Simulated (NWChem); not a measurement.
System: C$_{2}$H$_{4}$F$_{2}$OSi; SMILES F[Si]1(COC1)F

NWChem input:

```
start job
memory heap 200 mb stack 900 mb global 1100 mb
geometry units angstroms noautosym nocenter noautoz
  F      0.000000     1.281885     1.408459
  Si     0.000000     0.000000     0.428911
  F      0.000000    -1.281885     1.408459
  C     -1.153394     0.000000    -1.047278
  O      0.000000     0.000000    -1.902525
  C      1.153394     0.000000    -1.047278
  H     -1.779104    -0.895359    -1.207600
  H     -1.779104     0.895359    -1.207600
  H      1.779104     0.895359    -1.207600
  H      1.779104    -0.895359    -1.207600
end
basis spherical
  * library sto-3g
end
dft
  xc hfexch
  iterations 150
end
property
  shielding 5 1 2 4 5 7
  efieldgrad
end
task dft property
```

STO-3G and 3-21G are far too small for this property and stand as cheap habits. Structure relaxed at the PBE0/def2-SVP level.

GIAO values for the isolated, static molecule; σ is the absolute isotropic shielding, δ = σ(reference) − σ with the isolated reference molecule computed at the same levels (13C: tetramethylsilane, 19F: trichlorofluoromethane, 1H: tetramethylsilane, 17O: water, 29Si: tetramethylsilane).

Atoms are numbered as in the input.

**Question.** Predict the main results of this run. (Hartree-Fock/STO-3G, GIAO.) Quantities: δ F1 (ppm); δ Si2 (ppm); δ C4 (ppm); δ O5 (ppm); δ H7 (ppm).

**Answer.** 
```json
{
  "δ F1 (ppm)": "-162.8",
  "δ Si2 (ppm)": "25.5",
  "δ C4 (ppm)": "55.6",
  "δ O5 (ppm)": "-15.1",
  "δ H7 (ppm)": "2.34"
}
```
